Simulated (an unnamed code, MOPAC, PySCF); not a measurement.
Torsion C1–C2–O3–C4 in C4H10O (SMILES CCOCC); at each angle all else is relaxed with GFN2-xTB, and the levels are single points there.
Geometry at 180° (charge 0, multiplicity 1):
```xyz
15

C      2.349    -0.136     0.127
C      0.936     0.425     0.121
O      0.092    -0.491     0.784
C     -1.260    -0.106     0.862
C     -2.022    -0.222    -0.458
H      2.682    -0.288     1.150
H      2.366    -1.093    -0.386
H      3.025     0.552    -0.373
H      0.905     1.400     0.636
H      0.605     0.579    -0.916
H     -1.337     0.923     1.247
H     -1.698    -0.786     1.598
H     -3.081    -0.057    -0.279
H     -1.885    -1.216    -0.876
H     -1.677     0.514    -1.180
```

On the grid 0° to 180°, 0° is the highest and 180° the lowest point at MP2/CBS(cc-pVDZ, cc-pVTZ) + ΔCCSD(T)/cc-pVDZ.

Rows in 3-21G carry no dispersion term and start afresh at each structure. The state that PM6 reach isn't checked.

The values were computed with the unnamed code (Gaussian basis) for Hartree–Fock, density functionals and correlated methods; MOPAC for PM6 (differences of heats of formation); PySCF for 3-21G rows. Each number belongs to the level named beside it.

### Question
One of these levels gives 26.5 kJ/mol for the energy at 0° less that at 180°. Name it.
(A) BLYP/def2-TZVPP
(B) HF/3-21G
(C) PM6
(D) HF/cc-pVDZ

### Answer
A, BLYP/def2-TZVPP. The others give 5.2 (PM6), 23.5 (HF/3-21G), 29.3 (HF/cc-pVDZ)

The unnamed code is a program for electronic structure.
